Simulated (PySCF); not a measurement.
Gas-phase reaction: 3 GeH2Cl2 + 2 O3 + 3 HCl = 3 GeHCl3 + 3 H2O2

Method: PySCF energies plus ideal-gas RRHO corrections (1 bar). † marks an energy on the PBE0/def2-TZVP geometry and frequencies; other levels use their own. CCSD(T) freezes the core. 6-31G* has spherical d functions here. All species are closed-shell singlets. Ge: all electrons, no relativistic terms. CCSD(T) isn't extrapolated to the basis-set limit. Strong static correlation: O3. Warning, large T1 diagnostic: O3 (CCSD(T)/def2-SVP†).

| level | ΔH°(298 K), kJ |
|---|---|
| BLYP/def2-TZVP† | -723 |
| CCSD(T)/def2-SVP† | -812 |
| HF/6-31G* | -1073 |
| HF/def2-TZVP† | ___ |
| M06-2X/def2-TZVP† | ___ |
| PBE0/def2-SVP† | -869 |
| PBE0/def2-TZVP | -876 |
| LDA/def2-TZVP† | ___ |
| ωB97M-V/def2-TZVP† | ___ |
| ωB97X-V/def2-TZVP† | -897 |

Question: What belongs in the gaps?

Answer: 
- HF/def2-TZVP†, ΔH°(298 K), kJ: -1119
- M06-2X/def2-TZVP†, ΔH°(298 K), kJ: -1009
- LDA/def2-TZVP†, ΔH°(298 K), kJ: -812
- ωB97M-V/def2-TZVP†, ΔH°(298 K), kJ: -924
